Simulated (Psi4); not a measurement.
pentachlorodisilane (HCl$_{5}$Si$_{2}$), singlet, at a GFN2-xTB geometry; MP2/STO-3G run with Psi4.

Input for Psi4:
```
memory 2 GB

molecule mol {
0 1
Cl    1.890461   -1.956794    0.615310
Si    1.412863   -0.235831   -0.306890
Cl    2.418631    1.271508    0.562936
Si   -0.888800    0.141942   -0.211094
Cl   -1.627867    0.255634    1.668279
Cl   -1.348864    1.874072   -1.154437
Cl   -1.874488   -1.347419   -1.166197
H     1.879260   -0.334562   -1.688356
}

set {
  basis sto-3g
  reference rhf
}

energy('mp2')
print_variables()
```

Problem. Predict the main parts of the log of this Psi4 run.

Solution. 
```
    SCF Algorithm Type (re)set to DF.

   => Loading Basis Set <=

    Name: STO-3G
    Role: ORBITAL
    Keyword: BASIS

         ---------------------------------------------------------
                                   SCF
               by Justin Turney, Rob Parrish, Andy Simmonett
                          and Daniel G. A. Smith
                              RHF Reference
         ---------------------------------------------------------

  ==> Geometry <==

    Molecular point group: c1
    Full point group: C1

    Geometry (in Angstrom), charge = 0, multiplicity = 1:

       Center              X                  Y                   Z               Mass
    ------------   -----------------  -----------------  -----------------  -----------------
         CL           1.900822778743    -1.958640838189     0.605833809971    34.968852682000
         SI           1.423224778743    -0.237677838189    -0.316366190029    27.976926534650
         CL           2.428992778743     1.269661161811     0.553459809971    34.968852682000
         SI          -0.878438221257     0.140095161811    -0.220570190029    27.976926534650
         CL          -1.617505221257     0.253787161811     1.658802809971    34.968852682000
         CL          -1.338502221257     1.872225161811    -1.163913190029    34.968852682000
         CL          -1.864126221257    -1.349265838189    -1.175673190029    34.968852682000
         H            1.889621778743    -0.336408838189    -1.697832190029     1.007825032230

  Running in c1 symmetry.

  Rotational constants: A =      0.02962  B =      0.01831  C =      0.01535 [cm^-1]
  Rotational constants: A =    888.01738  B =    549.00639  C =    460.15006 [MHz]
  Nuclear repulsion =  940.553828188686225

  Charge       = 0
  Multiplicity = 1
  Electrons    = 114
  Nalpha       = 57
  Nbeta        = 57

  ==> Algorithm <==

  SCF Algorithm Type is DF.
  DIIS enabled.
  MOM disabled.
  Fractional occupation disabled.
  Guess Type is SAD.
  Energy threshold   = 1.00e-08
  Density threshold  = 1.00e-08
  Integral threshold = 1.00e-12

  ==> Primary Basis <==

  Basis Set: STO-3G
    Blend: STO-3G
    Number of shells: 36
    Number of basis functions: 64
    Number of Cartesian functions: 64
    Spherical Harmonics?: true
    Max angular momentum: 1

   => Loading Basis Set <=

    Name: (STO-3G AUX)
    Role: JKFIT
    Keyword: DF_BASIS_SCF

  ==> Integral Setup <==

  SCF_SUBTYPE=INCORE selected. In-core MEM_DF algorithm will be used.
  Using in-core AOs.

  ==> MemDFJK: Density-Fitted J/K Matrices <==

    J tasked:                   Yes
    K tasked:                   Yes
    wK tasked:                   No
    Algorithm:                 Core
    Schwarz Cutoff:           1E-12
    Mask sparsity (%):      19.9707
    Fitting Condition:        1E-10

   => Auxiliary Basis Set <=

  Basis Set: (STO-3G AUX)
    Blend: DEF2-UNIVERSAL-JKFIT
    Number of shells: 272
    Number of basis functions: 914
    Number of Cartesian functions: 1105
    Spherical Harmonics?: true
    Max angular momentum: 4

  Minimum eigenvalue in the overlap matrix is 2.9190528627E-01.
  Reciprocal condition number of the overlap matrix is 1.5297770300E-01.
    Using symmetric orthogonalization.

  ==> Pre-Iterations <==

  SCF Guess: Superposition of Atomic Densities via on-the-fly atomic UHF (no occupation information).

   -------------------------
    Irrep   Nso     Nmo
   -------------------------
     A         64      64
   -------------------------
    Total      64      64
   -------------------------

  ==> Iterations <==

                           Total Energy        Delta E     RMS |[F,P]|

   @DF-RHF iter SAD: -2842.72715650531154   -2.84273e+03   0.00000e+00
   @DF-RHF iter   1: -2844.76424137167305   -2.03708e+00   6.86330e-03 DIIS/ADIIS
   @DF-RHF iter   2: -2844.96025632398232   -1.96015e-01   1.77375e-03 DIIS/ADIIS
   @DF-RHF iter   3: -2844.97063337636200   -1.03771e-02   2.21845e-04 DIIS/ADIIS
   @DF-RHF iter   4: -2844.97097843613574   -3.45060e-04   3.22831e-05 DIIS
   @DF-RHF iter   5: -2844.97098560716631   -7.17103e-06   5.63298e-06 DIIS
   @DF-RHF iter   6: -2844.97098581843329   -2.11267e-07   9.23240e-07 DIIS
   @DF-RHF iter   7: -2844.97098582454282   -6.10953e-09   1.50832e-07 DIIS
   @DF-RHF iter   8: -2844.97098582470380   -1.60981e-10   3.67965e-08 DIIS
   @DF-RHF iter   9: -2844.97098582471517   -1.13687e-11   6.06160e-09 DIIS
  Energy and wave function converged.

  ==> Post-Iterations <==

    Orbital Energies [Eh]
    ---------------------

    Doubly Occupied:

       1A   -103.718777     2A   -103.716745     3A   -103.716694
       4A   -103.709682     5A   -103.709667     6A    -68.211869
       7A    -68.170808     8A    -10.407273     9A    -10.405896
      10A    -10.405751    11A    -10.399240    12A    -10.399087
      13A     -7.851133    14A     -7.849731    15A     -7.849540
      16A     -7.845201    17A     -7.845193    18A     -7.843849
      19A     -7.843843    20A     -7.843741    21A     -7.843682
      22A     -7.843095    23A     -7.842892    24A     -7.837229
      25A     -7.837173    26A     -7.837047    27A     -7.837034
      28A     -6.183098    29A     -6.145947    30A     -4.207750
      31A     -4.207701    32A     -4.206864    33A     -4.171509
      34A     -4.170693    35A     -4.169270    36A     -1.119985
      37A     -1.093739    38A     -1.054501    39A     -1.053522
      40A     -1.048584    41A     -0.754189    42A     -0.663218
      43A     -0.559702    44A     -0.541252    45A     -0.537374
      46A     -0.526436    47A     -0.508786    48A     -0.469243
      49A     -0.455419    50A     -0.454904    51A     -0.445216
      52A     -0.433276    53A     -0.433123    54A     -0.432791
      55A     -0.432130    56A     -0.428751    57A     -0.376045

    Virtual:

      58A      0.187590    59A      0.253595    60A      0.259602
      61A      0.308148    62A      0.365519    63A      0.383818
      64A      0.476386

    Final Occupation by Irrep:
              A
    DOCC [    57 ]
    NA   [    57 ]
    NB   [    57 ]

  @DF-RHF Final Energy: -2844.97098582471517

   => Energetics <=

    Nuclear Repulsion Energy =            940.5538281886862251
    One-Electron Energy =               -5819.2358449278417538
    Two-Electron Energy =                2033.7110309144397888
    Total Energy =                      -2844.9709858247151715

Computation Completed

Properties will be evaluated at   0.000000,   0.000000,   0.000000 [a0]

Properties computed using the SCF density matrix

 Multipole Moments:

 ------------------------------------------------------------------------------------
     Multipole            Electronic (a.u.)      Nuclear  (a.u.)        Total (a.u.)
 ------------------------------------------------------------------------------------

 L = 1.  Multiply by 2.5417464519 to convert [e a0] to [Debye]
 Dipole X            :         -1.7813044            2.2321932            0.4508888
 Dipole Y            :          0.3123326           -0.3978451           -0.0855124
 Dipole Z            :          1.2780969           -2.0414157           -0.7633188
 Magnitude           :                                                    0.8906563

 ------------------------------------------------------------------------------------

  //>>>>>>>>>>>>>>>>>>>>>>>>>>>>>>>>>>>//
  //               DFMP2               //
  //<<<<<<<<<<<<<<<<<<<<<<<<<<<<<<<<<<<//

   => Loading Basis Set <=

    Name: (STO-3G AUX)
    Role: RIFIT
    Keyword: DF_BASIS_MP2

	 --------------------------------------------------------
	                          DF-MP2
	      2nd-Order Density-Fitted Moller-Plesset Theory

	        Rob Parrish, Justin Turney, Andy Simmonett,
	           Ed Hohenstein, and C. David Sherrill
	 --------------------------------------------------------

   => Auxiliary Basis Set <=

  Basis Set: (STO-3G AUX)
    Blend: DEF2-SVP-RI
    Number of shells: 146
    Number of basis functions: 448
    Number of Cartesian functions: 526
    Spherical Harmonics?: true
    Max angular momentum: 3

	 --------------------------------------------------------
	                 NBF =    64, NAUX =   448
	 --------------------------------------------------------
	   CLASS    FOCC     OCC    AOCC    AVIR     VIR    FVIR
	   PAIRS       0      57      57       7       7       0
	 --------------------------------------------------------

	-----------------------------------------------------------
	 ==================> DF-MP2 Energies <====================
	-----------------------------------------------------------
	 Reference Energy          =   -2844.9709858247151715 [Eh]
	 Singles Energy            =      -0.0000000000000000 [Eh]
	 Same-Spin Energy          =      -0.0147896264487397 [Eh]
	 Opposite-Spin Energy      =      -0.0790803972153769 [Eh]
	 Correlation Energy        =      -0.0938700236641166 [Eh]
	 Total Energy              =   -2845.0648558483794659 [Eh]
	-----------------------------------------------------------
	 ================> DF-SCS-MP2 Energies <==================
	-----------------------------------------------------------
	 SCS Same-Spin Scale       =       0.3333333333333333 [-]
	 SCS Opposite-Spin Scale   =       1.2000000000000000 [-]
	 SCS Same-Spin Energy      =      -0.0049298754829132 [Eh]
	 SCS Opposite-Spin Energy  =      -0.0948964766584523 [Eh]
	 SCS Correlation Energy    =      -0.0998263521413655 [Eh]
	 SCS Total Energy          =   -2845.0708121768566343 [Eh]
	-----------------------------------------------------------

  Variable Map:
  ----------------------------------------------------------------------------
  "CURRENT CORRELATION ENERGY"           =>      -0.093870023664
  "CURRENT ENERGY"                       =>   -2845.064855848379
  "CURRENT REFERENCE ENERGY"             =>   -2844.970985824715
  "CUSTOM SCS-MP2 CORRELATION ENERGY"    =>      -0.099826352141
  "CUSTOM SCS-MP2 TOTAL ENERGY"          =>   -2845.070812176857
  "DD SOLVATION ENERGY"                  =>       0.000000000000
  "HF KINETIC ENERGY"                    =>    2796.554049377436
  "HF POTENTIAL ENERGY"                  =>   -5641.525035202151
  "HF TOTAL ENERGY"                      =>   -2844.970985824715
  "HF VIRIAL RATIO"                      =>       2.017313070154
  "MP2 CORRELATION ENERGY"               =>      -0.093870023664
  "MP2 DOUBLES ENERGY"                   =>      -0.093870023664
  "MP2 OPPOSITE-SPIN CORRELATION ENERGY" =>      -0.079080397215
  "MP2 SAME-SPIN CORRELATION ENERGY"     =>      -0.014789626449
  "MP2 SINGLES ENERGY"                   =>      -0.000000000000
  "MP2 TOTAL ENERGY"                     =>   -2845.064855848379
  "NUCLEAR REPULSION ENERGY"             =>     940.553828188686
  "ONE-ELECTRON ENERGY"                  =>   -5819.235844927842
  "PCM POLARIZATION ENERGY"              =>       0.000000000000
  "PE ENERGY"                            =>       0.000000000000
  "SCF ITERATION ENERGY"                 =>   -2844.970985824715
  "SCF ITERATIONS"                       =>       9.000000000000
  "SCF TOTAL ENERGY"                     =>   -2844.970985824715
  "SCS-MP2 CORRELATION ENERGY"           =>      -0.099826352141
  "SCS-MP2 TOTAL ENERGY"                 =>   -2845.070812176857
  "TWO-ELECTRON ENERGY"                  =>    2033.711030914440

  Array Variable Map:
  ----------------------------------------------------------------------------
  "CURRENT DIPOLE"                       =>       0.450888784036 ... -0.763318840377 1 by 3
  "SCF DIPOLE"                           =>       0.450888784036 ... -0.763318840377 1 by 3
  "SCF TOTAL ENERGIES"                   =>   -2842.727156505312 ... -2844.970985824715 1 by 10
```
